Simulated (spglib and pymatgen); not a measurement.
## K$_{2}$CoH$_{2}$(SeO$_{5}$)$_{2}$ structure problem

This cell was written in a non-standard basis with a shifted origin.

```xyz
17
Lattice="-1.7142 6.4167 0.0000 0.7379 2.7266 -7.1326 -3.7694 -6.4167 0.0000" Properties=species:S:1:pos:R:3 pbc="T T T"
Co    -4.3877    -1.9050    -0.0040
H     -3.5239    -1.2309    -2.0411
H     -0.7443     6.5642    -5.0995
K     -3.4589     4.4609    -5.1872
K     -0.8093     0.8723    -1.9533
O     -1.0852     8.6706    -6.5224
O     -3.6270     0.0060    -5.5367
O     -0.6648     0.5930    -4.7257
O     -3.4520     1.9818    -2.6181
O     -3.1830    -3.3373    -0.6181
O     -0.8162     3.3515    -4.5225
O     -1.8891    -1.6764    -2.4148
O     -4.4105    -1.0894    -1.6038
O     -2.2141     3.1921    -0.5083
O     -2.0541     2.1412    -6.6323
Se    -3.4870     3.2864    -1.6145
Se    -0.7812     2.0469    -5.5260
```

Task: What is the symmetry of this crystal? Give space group, standard cell and sites.

Result: Triclinic, point group -1, Pearson symbol aP17; the primitive cell holds 17 atoms. Sites, in one of the equivalent choices of origin:

Space group P-1 (No. 2); a = 5.4836 Å, b = 6.6417 Å, c = 7.6715 Å, α = 108.58°, β = 95.52°, γ = 104.96°

```tsv
atom	site	symmetry	x	y	z
K	2i	1	0.2852	0.6833	0.2733
Co	1a	-1	0.0000	0.0000	0.0000
H	2i	1	0.8860	0.0163	0.2856
Se	2i	1	0.6432	0.2869	0.2258
O	2i	1	0.6236	0.1080	0.3380
O	2i	1	0.2620	0.4500	0.6335
O	2i	1	0.3742	0.2357	0.0707
O	2i	1	0.8731	0.2598	0.0861
O	2i	1	0.0244	0.9682	0.2243
```

Structure: Materials Project mp-690515, relaxed with DFT. (spglib and pymatgen; tolerance 0.01 Å.)
